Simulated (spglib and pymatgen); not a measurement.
A powder of Tb2MgSi2 is tetragonal.

Simulated powder pattern, Ag Kα, λ = 0.560885 Å (kinematic, ideal powder, no thermal factors, no anomalous dispersion; the 18 strongest lines at most, above 1 %, up to 2θ = 30°):

| 2θ (°) | I/Imax (%) |
|---|---|
| 7.62 | 31 |
| 8.94 | 23 |
| 10.00 | 43 |
| 11.76 | 46 |
| 12.58 | 100 |
| 14.16 | 18 |
| 15.27 | 18 |
| 18.28 | 19 |
| 18.50 | 21 |
| 19.04 | 11 |
| 20.03 | 31 |
| 20.53 | 18 |
| 20.88 | 12 |
| 24.07 | 20 |
| 24.49 | 10.0 |
| 25.12 | 14 |
| 27.40 | 9.8 |
| 29.66 | 9.1 |

Task: What lattice and cell parameters give these lines?

Result: Centring P, a = b = 7.1945 Å, c = 4.2224 Å, α = β = γ = 90.00°. Lines: 7.62° (001), 8.94° (200), 10.00° (210), 11.76° (201), 12.58° (211), 14.16° (310), 15.27° (002), 18.28° (212), 18.50° (410), 19.04° (330), 20.03° (411), 20.53° (331), 20.88° (312), 24.07° (412), 24.49° (332), 25.12° (213), 27.40° (531), 29.66° (413). The structure behind the pattern has space group P4/mbm (No. 127); the lines alone need not fix it.

Structure: Materials Project mp-1205816, relaxed with DFT. By spglib and pymatgen, symprec 0.01 Å.
